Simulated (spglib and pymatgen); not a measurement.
## Te$_{2}$OsCl$_{12}$: one structure

```yaml
crystal:
  lattice:
    - [6.60705, 0.00000, 0.00000]
    - [3.13884, 6.35867, 0.00000]
    - [2.48345, 2.66827, 10.20407]
  atoms:
    - { symbol: Te, position: [0.74726, 0.74353, 0.75894] }
    - { symbol: Te, position: [0.25274, 0.25647, 0.24106] }
    - { symbol: Os, position: [0.00000, 0.00000, 0.00000] }
    - { symbol: Cl, position: [0.02755, 0.69078, 0.58334] }
    - { symbol: Cl, position: [0.97245, 0.30922, 0.41666] }
    - { symbol: Cl, position: [0.57090, 0.56897, 0.69820] }
    - { symbol: Cl, position: [0.42910, 0.43103, 0.30180] }
    - { symbol: Cl, position: [0.38920, 0.79538, 0.98976] }
    - { symbol: Cl, position: [0.61080, 0.20462, 0.01024] }
    - { symbol: Cl, position: [0.00578, 0.02260, 0.20959] }
    - { symbol: Cl, position: [0.99422, 0.97740, 0.79041] }
    - { symbol: Cl, position: [0.06914, 0.31711, 0.90649] }
    - { symbol: Cl, position: [0.93086, 0.68289, 0.09351] }
    - { symbol: Cl, position: [0.48544, 0.91142, 0.35339] }
    - { symbol: Cl, position: [0.51456, 0.08858, 0.64661] }
```

Q: Give it as an XYZ file.

A: 
```xyz
15
Lattice="6.6071 0.0000 0.0000 3.1388 6.3587 0.0000 2.4834 2.6683 10.2041" Properties=species:S:1:pos:R:3 pbc="T T T"
Te     9.1558     6.7529     7.7443
Te     3.0735     2.2740     2.4598
Os     0.0000     0.0000     0.0000
Cl     3.7990     5.9489     5.9524
Cl     8.4304     3.0780     4.2516
Cl     7.2918     5.4809     7.1245
Cl     4.9375     3.5461     3.0796
Cl     7.5261     7.6985    10.0996
Cl     4.7033     1.3284     0.1045
Cl     0.6296     0.7029     2.1387
Cl    11.5997     8.3240     8.0654
Cl     3.7034     4.4352     9.2499
Cl     8.5259     4.5918     0.9542
Cl     6.9458     6.7384     3.6060
Cl     5.2836     2.2886     6.5981
```

The structure is the DFT-relaxed one (GGA, GGA+U or r2SCAN) of Materials Project entry mp-28866. (spglib and pymatgen; tolerance 0.01 Å.)
